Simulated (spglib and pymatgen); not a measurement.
Space group P6₃/mmc (No. 194); a = 3.402 Å, b = 3.402 Å, c = 17.153 Å, α = 90.00°, β = 90.00°, γ = 120.00°

| atom | site | symmetry | x | y | z |
|---|---|---|---|---|---|
| Er | 2a | -3m. | 0.0000 | 0.0000 | 0.0000 |
| Al | 4f | 3m. | 0.3333 | 0.6667 | 0.1334 |
| Al | 2d | -6m2 | 0.6667 | 0.3333 | 0.2500 |
| C | 4f | 3m. | 0.6667 | 0.3333 | 0.0922 |
| C | 2c | -6m2 | 0.3333 | 0.6667 | 0.2500 |

Task: Do the factor-group analysis of the Γ-point phonons.

Result: Point group 6/mmm, 14 atoms in the primitive cell, 42 modes. Γ = 2A1g + 4B1g + 2E1g + 4E2g + 5A2u + 3B2u + 5E1u + 3E2u. Acoustic: A2u + E1u. IR active: 4A2u + 4E1u. Raman active: 2A1g + 2E1g + 4E2g. Silent: 4B1g + 3B2u + 3E2u. (Labels as in phonopy's character tables, standard setting.)

The structure is the DFT-relaxed one (GGA, GGA+U or r2SCAN) of Materials Project entry mp-1104636. Worked out with spglib and pymatgen to 0.01 Å.
